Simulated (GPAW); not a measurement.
**Settings that the conductance of butane-1,4-dithiol between two Au chains needs**

Aim: the cheapest settings that leave the conductance of butane-1,4-dithiol between two Au chains unchanged.

Calculated with GPAW 26.7.0; GPAW LCAO, PAW setups; Landauer transmission from Green's functions with principal layers (ASE), zero bias.

### Step 1. The starting structure

The cell holds 24 atoms: 10 Au, 2 S, 8 H and 4 C. Its edges and angles: a = 10.635 Å, b = 9.259 Å, c = 33.779 Å, α = 90.0°, β = 90.0°, γ = 90.0°. Regions: left lead, 5 atoms (5 Au); channel, 14 atoms (2 S, 8 H and 4 C); right lead, 5 atoms (5 Au). Vacuum lies along a and b. The structure is stacked along c, and the current runs across the ab planes.

### Step 2. The reference run

All settings start at ordinary values; they are then varied in turn, with meshes following the cell where its length changes.

run.py

```python
import json
import numpy as np
from ase import Atoms
from ase.transport.calculators import TransportCalculator
from gpaw import GPAW, FermiDirac
from gpaw.lcao.tools import get_lcao_hamiltonian
from scipy.linalg import eigh

# The junction with lead layers at both ends, along the third cell vector
device = Atoms(
    ['Au', 'Au', 'Au', 'Au', 'Au', 'S', 'H', 'C', 'H', 'H', 'C', 'H', 'H', 'C', 'H', 'H', 'C', 'H', 'S', 'Au', 'Au', 'Au', 'Au', 'Au'],
    positions=[
        [5.31745, 4.62935, 1.30000],
        [5.31745, 4.62935, 3.90000],
        [5.31745, 4.62935, 6.50000],
        [5.31745, 4.62935, 9.10000],
        [5.31745, 4.62935, 11.70000],
        [4.30101, 3.90718, 13.69194],
        [3.98386, 5.70307, 15.25077],
        [4.13891, 4.62417, 15.35172],
        [6.27102, 4.75775, 15.69905],
        [3.25001, 4.19628, 15.82608],
        [5.38369, 4.33342, 16.18574],
        [5.53962, 3.25001, 16.26481],
        [5.09530, 6.00869, 17.51381],
        [5.25123, 4.92528, 17.59288],
        [7.38491, 5.06241, 17.95255],
        [4.36390, 4.50096, 18.07957],
        [6.49601, 4.63453, 18.42690],
        [6.65105, 3.55563, 18.52785],
        [6.33390, 5.35152, 20.08669],
        [5.31745, 4.62935, 22.07862],
        [5.31745, 4.62935, 24.67862],
        [5.31745, 4.62935, 27.27862],
        [5.31745, 4.62935, 29.87862],
        [5.31745, 4.62935, 32.47862]],
    cell=[[10.63491, 0.0, 0.0], [0.0, 9.25869, 0.0], [0.0, 0.0, 33.77862]],
    pbc=True)

# One principal layer of the lead: the first 3 atoms of the device
lead = Atoms(
    ['Au', 'Au', 'Au'],
    positions=[
        [5.31745, 4.62935, 1.30000],
        [5.31745, 4.62935, 3.90000],
        [5.31745, 4.62935, 6.50000]],
    cell=[[10.63491, 0.0, 0.0], [0.0, 9.25869, 0.0], [0.0, 0.0, 7.8]],
    pbc=True)

settings = dict(mode='lcao', basis='szp(dzp)', xc='LDA', h=0.2,
                occupations=FermiDirac(0.1), maxiter=250,
                mixer=dict(beta=0.1, nmaxold=8, weight=100.0),
                convergence=dict(density=0.0001))
energies = np.arange(-2, 2 + 1e-9, 0.05)
eta = 0.0001
n1, n2 = 1, 1
# k and -k transmit alike, so half of the mesh across the current serves
mesh = [(i, j) for i in range(n1) for j in range(n2) if (i, j) <= (-i % n1, -j % n2)]
weights = np.array([1 if (i, j) == (-i % n1, -j % n2) else 2 for i, j in mesh]) / (n1 * n2)

# [... helper functions left out ...]
fermi_lead = ground_state(lead, (1, 1, 15), 'lead.txt')
fermi_device = ground_state(device, (1, 1, 3), 'device.txt')
# [... loop over the mesh left out, but for ...]
        # Shift the lead onto the potential of the device's first layer
        shift = ((H[:, 0, 0] - H0[:, 0, 0]) / S0[0, 0]).real.mean()
# [...]
kT = 8.617333e-5 * 500
bias = [0.1, 0.2, 0.5, 1.0, 1.5, 2.0]
# [... integrals and printing left out ...]
```

On the command line:

```sh
OMP_NUM_THREADS=1 OPENBLAS_NUM_THREADS=2 python run.py
```

Log:

```text
basis functions: device 176, principal layer 27
Fermi level: lead -5.0414 eV, device -4.7364 eV; lead shifted by -0.0311 eV
largest coupling past the next layer 2.29e-07 eV, largest misfit of the first layer 0.082 eV
  E-E_F (eV)   T (one spin)  channels
    -2.000    3.3551e-02    3.0000
    -1.950    2.8787e-02    3.0000
    -1.900    2.5410e-02    3.0000
    -1.850    2.8677e-02    3.0000
    -1.800    3.3938e-01    3.0000
    -1.750    2.1036e-02    3.0000
    -1.700    4.1074e-03    3.0000
    -1.650    2.6346e-03    3.0000
    -1.600    2.0687e-03    3.0000
    -1.550    1.7076e-03    3.0000
    -1.500    1.4323e-03    3.0000
    -1.450    1.2099e-03    3.0000
    -1.400    1.0384e-03    3.0000
    -1.350    9.5819e-04    3.0000
    -1.300    1.1967e-03    3.0000
    -1.250    1.0090e-01    4.0000
[...]
1.650    1.5419e-04    1.0000
     1.700    1.5313e-04    1.0000
     1.750    1.5247e-04    1.0000
     1.800    1.5218e-04    1.0000
     1.850    1.5223e-04    1.0000
     1.900    1.5263e-04    1.0000
     1.950    1.5335e-04    1.0000
     2.000    1.5439e-04    1.0000
conductance at 500 K: 0.33888 G0 a cell; thermopower 126.2 uV/K
current from the zero-bias T(E) at 0.1 V: 2.6765 uA
current from the zero-bias T(E) at 0.2 V: 5.5837 uA
current from the zero-bias T(E) at 0.5 V: 14.398 uA
current from the zero-bias T(E) at 1.0 V: 19.948 uA
current from the zero-bias T(E) at 1.5 V: 21.072 uA
current from the zero-bias T(E) at 2.0 V: 22.524 uA
```

Elapsed: 49 s, on 2 threads of Intel Xeon Platinum 8559C (Emerald Rapids), shared host; peak memory 1.3 GiB.

Numbers from this step:

* conductance: 0.3389 G₀
* largest coupling past the next principal layer: 2.29e-7 eV
* largest misfit of the first principal layer: 0.08226 eV
* shift that aligns the lead: -0.03110 eV
* basis functions of the junction: 176
* basis functions of a principal layer: 27
* transmission at the Fermi level (one spin): 0.2709
* open channels of the lead at the Fermi level (one spin): 1

One spin. The transmission, zone mean by energy, zero at the Fermi level:

```
energy (eV)  transmission, zone mean
     -2.000                   0.0336
     -1.800                    0.339
     -1.600                  0.00207
     -1.400                  0.00104
     -1.200                    0.146
     -1.000                    0.107
     -0.800                   0.0576
     -0.600                   0.0486
     -0.400                    0.151
     -0.200                    0.891
     -0.150                    0.914
      0.000                    0.271
      0.200                  0.00384
      0.400                  0.00101
      0.600                   4.9e-4
      0.800                   3.1e-4
      1.000                   2.3e-4
      1.200                   1.9e-4
      1.400                   1.7e-4
      1.600                   1.6e-4
      1.800                   1.5e-4
      2.000                   1.5e-4
```

Crossings of the lead's bands, unfolded to its shortest repeat. Open channels, zone mean against energy, zero at the Fermi level:

energy (eV), open channels, zone mean and a bar from the least value:
```
    -2.00       3.00 ############
    -1.90       3.00 ############
    -1.80       3.00 ############
    -1.70       3.00 ############
    -1.55       3.00 ############
    -1.45       3.00 ############
    -1.35       3.00 ############
    -1.25       4.00 ##################
    -1.15       6.00 ##############################
    -1.05       6.00 ##############################
    -0.90       6.00 ##############################
    -0.80       6.00 ##############################
    -0.70       4.00 ##################
    -0.60       4.00 ##################
    -0.50       4.00 ##################
    -0.40       4.00 ##################
    -0.25       3.00 ############
    -0.15       3.00 ############
    -0.05       1.00 
     0.00       1.00 
     0.05       1.00 
     0.15       1.00 
     0.25       1.00 
     0.40       1.00 
     0.50       1.00 
     0.60       1.00 
     0.70       1.00 
     0.80       1.00 
     0.90       1.00 
     1.05       1.00 
     1.15       1.00 
     1.25       1.00 
     1.35       1.00 
     1.45       1.00 
     1.55       1.00 
     1.70       1.00 
     1.80       1.00 
     1.90       1.00 
     2.00       1.00
```

Not self-consistent under bias; the bias window is split evenly. Current through one cell, from the zero-bias transmission against bias:

```
bias (V)  current through one cell, from the zero-bias transmission (μA)
   0.100                                                            2.68
   0.200                                                            5.58
   0.500                                                            14.4
   1.000                                                            19.9
   1.500                                                            21.1
   2.000                                                            22.5
```

Couplings past the next layer reach 2.3e-7 eV, small enough to drop; the matrix elements of the cell's first layer differ from the bulk lead's by up to 0.082 eV. That layer keeps its own values in the calculation, and only beyond it is the lead taken as perfect. The Fermi levels of lead and junction count from different zeros of potential, one for each periodic cell; with both set to zero, the small remaining shift is what aligns them. Without spin-orbit coupling, which is large for these atoms, channel counts and T are those of the scalar-relativistic bands. By hand: G = 0.3389 × 77.48 μS = 26.3 μS, a resistance of 38.1 kΩ; at 0.1 V a linear junction would pass 2.63 μA, and the integral over the bias window gives 2.68 μA.

### Step 3. Broadening: eta = 1e-06

The broadening keeps the Green's functions finite; too large a value absorbs electrons where channels are open and leaks them where none are.

run.py, as its differences from that of step 2:

```diff
@@ -54,3 +54,3 @@
 energies = np.arange(-2, 2 + 1e-9, 0.05)
-eta = 0.0001
+eta = 1e-06
 n1, n2 = 1, 1
```

Log:

```text
basis functions: device 176, principal layer 27
Fermi level: lead -5.0414 eV, device -4.7364 eV; lead shifted by -0.0311 eV
largest coupling past the next layer 2.29e-07 eV, largest misfit of the first layer 0.082 eV
  E-E_F (eV)   T (one spin)  channels
    -2.000    3.3620e-02    3.0000
    -1.950    2.8850e-02    3.0000
    -1.900    2.5471e-02    3.0000
    -1.850    2.8748e-02    3.0000
    -1.800    3.4466e-01    3.0000
    -1.750    2.1105e-02    3.0000
    -1.700    4.1130e-03    3.0000
    -1.650    2.6382e-03    3.0000
    -1.600    2.0716e-03    3.0000
    -1.550    1.7099e-03    3.0000
    -1.500    1.4342e-03    3.0000
    -1.450    1.2116e-03    3.0000
    -1.400    1.0398e-03    3.0000
    -1.350    9.5948e-04    3.0000
    -1.300    1.1980e-03    3.0000
    -1.250    1.0225e-01    4.0000
[...]
1.650    1.5426e-04    1.0000
     1.700    1.5321e-04    1.0000
     1.750    1.5254e-04    1.0000
     1.800    1.5225e-04    1.0000
     1.850    1.5230e-04    1.0000
     1.900    1.5270e-04    1.0000
     1.950    1.5342e-04    1.0000
     2.000    1.5446e-04    1.0000
conductance at 500 K: 0.3407 G0 a cell; thermopower 126.2 uV/K
current from the zero-bias T(E) at 0.1 V: 2.691 uA
current from the zero-bias T(E) at 0.2 V: 5.614 uA
current from the zero-bias T(E) at 0.5 V: 14.475 uA
current from the zero-bias T(E) at 1.0 V: 20.047 uA
current from the zero-bias T(E) at 1.5 V: 21.174 uA
current from the zero-bias T(E) at 2.0 V: 22.631 uA
```

Wall time 51 s (2 threads); peak memory 1.3 GiB.

Numbers from this step:

| Property | Result |
| --- | --- |
| conductance | 0.3407 G₀ |
| transmission at the Fermi level (one spin) | 0.2721 |

One spin. The transmission, zone mean by energy, zero at the Fermi level:

```
energy (eV)  transmission, zone mean
      -2.00                   0.0336
      -1.90                   0.0255
      -1.80                    0.345
      -1.70                  0.00411
      -1.55                  0.00171
      -1.45                  0.00121
      -1.35                   9.6e-4
      -1.25                    0.102
      -1.20                    0.147
      -1.15                    0.117
      -1.05                    0.109
      -0.90                   0.0792
      -0.80                   0.0578
      -0.70                   0.0381
      -0.60                   0.0487
      -0.50                   0.0732
      -0.40                    0.152
      -0.25                    0.681
      -0.15                    0.919
      -0.05                    0.655
       0.00                    0.272
       0.05                   0.0412
       0.15                  0.00666
       0.25                  0.00249
       0.40                  0.00101
       0.50                   6.7e-4
       0.60                   4.9e-4
       0.70                   3.8e-4
       0.80                   3.1e-4
       0.90                   2.6e-4
       1.05                   2.2e-4
       1.15                   2.0e-4
       1.25                   1.8e-4
       1.35                   1.7e-4
       1.45                   1.6e-4
       1.55                   1.6e-4
       1.70                   1.5e-4
       1.80                   1.5e-4
       1.90                   1.5e-4
       2.00                   1.5e-4
```

Crossings of the lead's bands, unfolded to its shortest repeat. Table of open channels, zone mean by energy, zero at the Fermi level:

energy (eV), open channels, zone mean and a bar from the least value:
```
    -2.00       3.00 ############
    -1.90       3.00 ############
    -1.80       3.00 ############
    -1.70       3.00 ############
    -1.55       3.00 ############
    -1.45       3.00 ############
    -1.35       3.00 ############
    -1.25       4.00 ##################
    -1.15       6.00 ##############################
    -1.05       6.00 ##############################
    -0.90       6.00 ##############################
    -0.80       6.00 ##############################
    -0.70       4.00 ##################
    -0.60       4.00 ##################
    -0.50       4.00 ##################
    -0.40       4.00 ##################
    -0.25       3.00 ############
    -0.15       3.00 ############
    -0.05       1.00 
     0.00       1.00 
     0.05       1.00 
     0.15       1.00 
     0.25       1.00 
     0.40       1.00 
     0.50       1.00 
     0.60       1.00 
     0.70       1.00 
     0.80       1.00 
     0.90       1.00 
     1.05       1.00 
     1.15       1.00 
     1.25       1.00 
     1.35       1.00 
     1.45       1.00 
     1.55       1.00 
     1.70       1.00 
     1.80       1.00 
     1.90       1.00 
     2.00       1.00
```

Not self-consistent under bias; the bias window is split evenly. Current through one cell, from the zero-bias transmission against bias:

```
bias (V)  current through one cell, from the zero-bias transmission (μA)
   0.100                                                            2.69
   0.200                                                            5.61
   0.500                                                            14.5
   1.000                                                            20.0
   1.500                                                            21.2
   2.000                                                            22.6
```

The conductance, 0.341 G₀, lies 0.5 % above that of the base run.

### Step 4. Broadening: eta = 0.001

run.py, as its differences from that of step 3:

```diff
@@ -54,3 +54,3 @@
 energies = np.arange(-2, 2 + 1e-9, 0.05)
-eta = 1e-06
+eta = 0.001
 n1, n2 = 1, 1
```

Log:

```text
basis functions: device 176, principal layer 27
Fermi level: lead -5.0414 eV, device -4.7364 eV; lead shifted by -0.0311 eV
largest coupling past the next layer 2.29e-07 eV, largest misfit of the first layer 0.082 eV
  E-E_F (eV)   T (one spin)  channels
    -2.000    3.2930e-02    3.0000
    -1.950    2.8219e-02    3.0000
    -1.900    2.4864e-02    3.0000
    -1.850    2.8037e-02    3.0000
    -1.800    2.9565e-01    3.0000
    -1.750    2.0415e-02    3.0000
    -1.700    4.0563e-03    3.0000
    -1.650    2.6023e-03    3.0000
    -1.600    2.0433e-03    3.0000
    -1.550    1.6866e-03    3.0000
    -1.500    1.4148e-03    3.0000
    -1.450    1.1952e-03    3.0000
    -1.400    1.0258e-03    3.0000
    -1.350    9.4661e-04    3.0000
    -1.300    1.1854e-03    3.0000
    -1.250    8.9606e-02    4.0000
[...]
1.650    1.5351e-04    1.0000
     1.700    1.5246e-04    1.0000
     1.750    1.5180e-04    1.0000
     1.800    1.5151e-04    1.0000
     1.850    1.5157e-04    1.0000
     1.900    1.5197e-04    1.0000
     1.950    1.5269e-04    1.0000
     2.000    1.5373e-04    1.0000
conductance at 500 K: 0.32269 G0 a cell; thermopower 125.7 uV/K
current from the zero-bias T(E) at 0.1 V: 2.5481 uA
current from the zero-bias T(E) at 0.2 V: 5.3147 uA
current from the zero-bias T(E) at 0.5 V: 13.723 uA
current from the zero-bias T(E) at 1.0 V: 19.068 uA
current from the zero-bias T(E) at 1.5 V: 20.168 uA
current from the zero-bias T(E) at 2.0 V: 21.581 uA
```

Elapsed: 51 s, on 2 threads; peak memory 1.3 GiB.

This step gave:

| Item | Value |
| --- | --- |
| conductance | 0.3227 G₀ |
| transmission at the Fermi level (one spin) | 0.2599 |

One spin. Transmission, zone mean against energy, zero at the Fermi level:

```
energy (eV)  transmission, zone mean
     -2.000                   0.0329
     -1.800                    0.296
     -1.600                  0.00204
     -1.400                  0.00103
     -1.200                    0.138
     -1.000                    0.104
     -0.800                   0.0559
     -0.600                   0.0477
     -0.400                    0.148
     -0.200                    0.853
     -0.150                    0.873
      0.000                    0.260
      0.200                  0.00380
      0.400                  0.00100
      0.600                   4.9e-4
      0.800                   3.1e-4
      1.000                   2.3e-4
      1.200                   1.9e-4
      1.400                   1.7e-4
      1.600                   1.5e-4
      1.800                   1.5e-4
      2.000                   1.5e-4
```

Crossings of the lead's bands, unfolded to its shortest repeat. Table of open channels, zone mean by energy, zero at the Fermi level:

```
energy (eV)  open channels, zone mean
      -2.00                         3
      -1.85                         3
      -1.70                         3
      -1.60                         3
      -1.45                         3
      -1.30                         3
      -1.15                         6
      -1.05                         6
      -0.90                         6
      -0.75                         6
      -0.60                         4
      -0.50                         4
      -0.35                         4
      -0.20                         3
      -0.05                         1
       0.00                         1
       0.05                         1
       0.20                         1
       0.35                         1
       0.50                         1
       0.60                         1
       0.75                         1
       0.90                         1
       1.05                         1
       1.15                         1
       1.30                         1
       1.45                         1
       1.60                         1
       1.70                         1
       1.85                         1
       2.00                         1
```

Not self-consistent under bias; the bias window is split evenly. The current through one cell, from the zero-bias transmission by bias:

```
bias (V)  current through one cell, from the zero-bias transmission (μA)
   0.100                                                            2.55
   0.200                                                            5.31
   0.500                                                            13.7
   1.000                                                            19.1
   1.500                                                            20.2
   2.000                                                            21.6
```

The conductance, 0.323 G₀, lies 4.8 % below that of the base run.

[end of part 1 of 5]

[Logs are printed without paths, hosts, clocks, repeated set-up lines and the standing remarks that a program may print on its own settings, such as how far it seeks lower states.]

[Hosts, paths, dates, database ids (printed as entryN), source tags and the programs' standing remarks are cut or masked in the printed files.]
